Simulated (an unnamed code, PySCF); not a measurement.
System: GeHCl$_{2}$ (charge 0, doublet). 
Coordinates optimised at B3LYP-D3(BJ)/def2-TZVP (unnamed code):
SMILES: [GeH]([Cl])[Cl]
```xyz
4

Ge    -0.0828     0.5378     0.3317
Cl     1.8280    -0.3165    -0.2602
Cl    -1.6624    -0.7210    -0.4752
H     -0.1658     0.4271     1.8880
```
Charge 0, spin multiplicity 2.

Quantity: vertical ionisation energy (to the singlet state of charge +1; each state is the SCF solution reached for its spin), in eV. Frozen core in correlated methods unless marked; unrestricted references for open shells; no spin-orbit coupling. The frozen core is the preceding noble-gas configuration, with the filled d and f shells of earlier blocks. No relativistic terms. CBS marks a two-point X^-3 extrapolation of the correlation energy; Hartree-Fock from the larger set. [CCSD(T)-MP2]/basis is that difference in the basis named.

```json
[
 {"level": "HF/def2-SVPD", "program": "unnamed code", "vertical ionisation energy (eV)": "9.41"},
 {"level": "PBE0/def2-TZVPD", "program": "unnamed code", "vertical ionisation energy (eV)": "[?]"},
 {"level": "BHLYP/def2-TZVPD", "program": "unnamed code", "vertical ionisation energy (eV)": "[?]"},
 {"level": "M06-2X/def2-TZVPD", "program": "PySCF", "vertical ionisation energy (eV)": "9.44"},
 {"level": "RI-MP2/def2-QZVPPD", "program": "unnamed code", "vertical ionisation energy (eV)": "9.29"},
 {"level": "CCSD/def2-TZVPPD", "program": "unnamed code", "vertical ionisation energy (eV)": "9.29"},
 {"level": "RI-MP2/CBS(def2-TZVPPD,def2-QZVPPD)+[CCSD(T)-MP2]/def2-TZVPPD", "program": "unnamed code", "vertical ionisation energy (eV)": "9.28"}
]
```

Q: Fill in the missing entries.

A: 
- PBE0/def2-TZVPD, vertical ionisation energy (eV): 9.37
- BHLYP/def2-TZVPD, vertical ionisation energy (eV): 9.49
